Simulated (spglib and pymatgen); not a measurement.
```yaml
crystal:
  lattice:
    - [2.10335, -8.38729, 0.00000]
    - [2.10335, 8.38729, 0.00000]
    - [0.00000, 0.00000, 4.11569]
  atoms:
    - { symbol: Yb, position: [0.89163, 0.10837, 0.75000] }
    - { symbol: Yb, position: [0.10837, 0.89163, 0.25000] }
    - { symbol: Co, position: [0.68061, 0.31939, 0.75000] }
    - { symbol: Co, position: [0.31939, 0.68061, 0.25000] }
    - { symbol: Ge, position: [0.54464, 0.45536, 0.75000] }
    - { symbol: Ge, position: [0.45536, 0.54464, 0.25000] }
    - { symbol: Ge, position: [0.24920, 0.75080, 0.75000] }
    - { symbol: Ge, position: [0.75080, 0.24920, 0.25000] }
```

### Question
Write the same structure as an XYZ file.

### Answer

```xyz
8
Lattice="2.1033 -8.3873 0.0000 2.1033 8.3873 0.0000 0.0000 0.0000 4.1157" Properties=species:S:1:pos:R:3 pbc="T T T"
Yb     2.1033    -6.5694     3.0868
Yb     2.1033     6.5694     1.0289
Co     2.1033    -3.0297     3.0868
Co     2.1033     3.0297     1.0289
Ge     2.1033    -0.7488     3.0868
Ge     2.1033     0.7488     1.0289
Ge     2.1033     4.2071     3.0868
Ge     2.1033    -4.2071     1.0289
```

Coordinates from mp-1086674 of the Materials Project (computed, not measured). Worked out with spglib and pymatgen to 0.01 Å.
